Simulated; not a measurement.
A run for the program: R-r2SCAN/def2-TZVPPD on CH5NSe (SMILES C[Se]N). Files ending in .json are basis or fitting sets from the Basis Set Exchange.

Input for the program:
```yaml
crystal:
  periodic: [false, false, false]
  atoms:
    - {symbol: C, position_ang: [-1.51474278, -0.57553886, -0.86855350]}
    - {symbol: Se, position_ang: [-1.01596425, -0.37286850, 1.02522407]}
    - {symbol: N, position_ang: [0.71729308, -1.03897854, 1.04689667]}
    - {symbol: H, position_ang: [-1.48724855, -1.62447013, -1.15632559]}
    - {symbol: H, position_ang: [-2.53425606, -0.20074237, -0.96247107]}
    - {symbol: H, position_ang: [-0.85297505, 0.01490731, -1.49883026]}
    - {symbol: H, position_ang: [0.74078357, -2.01101562, 0.76441283]}
    - {symbol: H, position_ang: [1.32702353, -0.49583144, 0.44819257]}
basis:
  gaussian:
    orbitals: def2-TZVPPD.json
hamiltonian:
  xc: {name: r2SCAN}
scf: {lower_state_search: off}
```

### Question
What total energy does the run end on?

### Answer
-2497.3772 hartree.
